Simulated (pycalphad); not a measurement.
All values are pycalphad results on the COST 507 light-alloy database (1999) (1 atm), not direct measurements. The data set is of 1999 and partly superseded. Diffusion is slow at the low end, where real alloys seldom reach equilibrium.

Cu-13.25Y (at.%): equilibrium cooling sequence

```tsv
T (K)	phases above	phases below
1183.5	LIQUID	CU6Y + LIQUID
1160.1	CU6Y + LIQUID	CU6Y
988.0	CU6Y	CU6Y + FCC_A1
```

Changes were sought between steps of 50 K, so a narrower field can be missed.

Database names, with the compositions (at.%) that they take in these runs: CU6Y: Cu 85-87 Y 13-15. FCC_A1 is fcc.
